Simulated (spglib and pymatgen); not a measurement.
## Be$_{3}$Ni in P6₃/mmc

```cif
data_Be6Ni2
_chemical_formula_sum 'Be6 Ni2'
_space_group_name_H-M_alt 'P63/mmc'
_space_group_IT_number 194
_space_group_name_Hall '-P 6c 2c'
_cell_length_a 4.58192
_cell_length_b 4.58192
_cell_length_c 3.68592
_cell_angle_alpha 90.000
_cell_angle_beta 90.000
_cell_angle_gamma 120.000
loop_
_atom_site_label
_atom_site_type_symbol
_atom_site_symmetry_multiplicity
_atom_site_Wyckoff_symbol
_atom_site_fract_x
_atom_site_fract_y
_atom_site_fract_z
_atom_site_occupancy
Be1 Be 6 h 0.16686 0.33372 0.25000 1
Ni1 Ni 2 d 0.66667 0.33333 0.25000 1
```

Problem. Describe the stacking of atomic layers parallel to (100) and the surface mesh of an ideal cut.

Solution. Surface mesh 3.686 Å × 4.582 Å, angle 90.0°, area 16.89 Å². The stacking repeats (up to a lateral shift) every 3.968 Å. Layers (atoms within 0.1 Å grouped), per mesh:

```tsv
layer	height (Å)	atoms	gap to next (Å)
1	0.00	Be2	0.66
2	0.66	Ni Be	1.32
3	1.98	Be Ni	0.66
4	2.64	Be2	1.32
```

Coordinates from mp-984315 of the Materials Project (computed, not measured). Analysis: spglib and pymatgen, 0.01 Å.
